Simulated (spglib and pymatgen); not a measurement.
Space group Fm-3m (No. 225); a = 8.211 Å, b = 8.211 Å, c = 8.211 Å, α = 90.00°, β = 90.00°, γ = 90.00°

```csv
atom,site,symmetry,x,y,z
Sc,4a,m-3m,0.0000,0.0000,0.0000
Ta,4b,m-3m,0.5000,0.5000,0.5000
Pb,8c,-43m,0.2500,0.2500,0.2500
O,24e,4m.m,0.0000,0.0000,0.2562
```

Task: Decompose the zone-centre vibrations into irreducible representations and say which are IR or Raman active.

Result: Point group m-3m, 10 atoms in the primitive cell, 30 modes. Γ = A1g + Eg + T1g + 2T2g + 5T1u + T2u. Acoustic: T1u. IR active: 4T1u. Raman active: A1g + Eg + 2T2g. Silent: T1g + T2u. (Labels as in phonopy's character tables, standard setting.)

Structure: Materials Project mp-550579, relaxed with DFT. By spglib and pymatgen, symprec 0.01 Å.
